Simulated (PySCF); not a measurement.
Gas-phase reaction: 2 SbCl3 + 2 NH3 → 2 SbH3 + 3 Cl2 + N2

Computed with PySCF and rigid-rotor harmonic-oscillator thermochemistry at 1 bar. † marks an energy on the PBE0/def2-TZVP geometry and frequencies. All species are closed-shell singlets. B3LYP is the form with VWN-RPA correlation. Sb: scalar-relativistic def2 core potential, no spin-orbit coupling.

B3LYP/def2-TZVP† gives ΔH°(298 K) = 962 kJ.

Problem. What do PBE0/def2-QZVP†, PBE/def2-TZVP†, ωB97X-V/def2-TZVP† give?

Solution. PBE0/def2-QZVP†: 1026 kJ; PBE/def2-TZVP†: 979 kJ; ωB97X-V/def2-TZVP†: 985 kJ. For scale, ΔH°(298 K) is 962 kJ at this level, 981 kJ at ωB97M-V/def2-TZVP†, and runs from 879 to 1168 kJ over the 18 levels computed.
